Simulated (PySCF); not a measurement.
Bonds broken one at a time in the series Al F-H. Isolated molecules, 0 K electronic values unless said otherwise. Strings in code marks are SMILES.

Computed with M06-2X/def2-TZVP // PBE0-D3(BJ)/def2-TZVP run with PySCF 2.14.0. 

| species | dipole moment (D) |
|---|---|
| radical fragment (`[F][Al][F]`) | 2.03 |
| whole molecule (`[F][AlH][F]`) | 1.48 |
| radical fragment (`[F][AlH]`) | 1.82 |
| whole molecule (`[F][AlH2]`) | … |
| radical fragment (`[AlH2]`) | 0.68 |
| whole molecule (`[AlH3]`) | 0.00 |

Problem. Complete the blanks.

Solution. 
- whole molecule (`[F][AlH2]`), dipole moment (D): 1.47
